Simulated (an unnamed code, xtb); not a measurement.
The molecule CdN, multiplicity 4 (lowest of 2S+1 = 2, 4 at CCSD(T)/def2-TZVPP on PBE0 minima; our sources give no spin for the ground state, which may be another). No spin–orbit coupling.

Seven points along R, fitted to fifth degree in 1/R; most abundant isotopes. In def2 and cc sets the state is the lowest found near the PBE0 minimum, followed along R.

Programs: the unnamed code with Gaussian orbitals; xtb for the GFN methods.  In def2 rows elements past Kr take small-core potentials, without spin–orbit coupling. The GFN methods have no spin term and hold the electronic entropy of 300 K.

| level | r_e (Å) | ω_e (cm⁻¹) | ω_e x_e (cm⁻¹) | dipole (D) |
|---|---|---|---|---|
| GFN1-xTB | 2.445 | 261 | 3.5 | - |
| GFN2-xTB | 2.315 | 283 | 0.57 | - |
| PBE/def2-TZVPP | 2.334 | 242 | 5.9 | 1.26 |
| r2SCAN/def2-TZVPP | 2.325 | 236 | 7.2 | 1.10 |
| B97M-V/def2-TZVPP | 2.494 | 135 | 14 | 0.89 |
| CAM-B3LYP/def2-TZVPP | 2.367 | 186 | 13 | 1.17 |
| wB97X-V/def2-TZVPP | 2.336 | (withheld) | 15 | 1.27 |
| wB97M-V/def2-TZVPP | (withheld) | (withheld) | 19 | 0.96 |

### Question
What belongs in the gaps?

### Answer

- wB97M-V/def2-TZVPP, r_e (Å): 2.414
- wB97M-V/def2-TZVPP, ω_e (cm⁻¹): 144
- wB97X-V/def2-TZVPP, ω_e (cm⁻¹): 200
